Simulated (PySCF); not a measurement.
Gas-phase reaction: 2 Ba(OH)2 ⇌ 2 BaOH + H2 + O2

Method: PySCF energies plus ideal-gas RRHO corrections (1 bar). The comparison is the NASA 1993 polynomial table, which mixes measured and estimated data. † marks an energy on the PBE0/def2-TZVP geometry and frequencies. CCSD(T) freezes the core. Open shells (unrestricted): BaOH (multiplicity 2), O2 (multiplicity 3); the rest are closed-shell singlets. B3LYP is the form with VWN-RPA correlation. Ba: scalar-relativistic def2 core potential, no spin-orbit coupling. For this reaction the table lies outside the span of B3LYP, CCSD(T), M06-2X, MP2, PBE0, r2SCAN, ωB97M-V, ωB97X-V in their largest bases here; which side is off was not settled. CCSD(T) isn't extrapolated to the basis-set limit. The table's entry may be an old estimate for Ba(OH)2, BaOH (not checked at source).

CCSD(T)/def2-SVP† gives ΔH°(298 K) = 665.0 kJ.

Problem. What does B3LYP/def2-TZVP† give, and where does the table lie?

Solution. B3LYP/def2-TZVP†: 730.8 kJ. Table: 800.3 kJ.
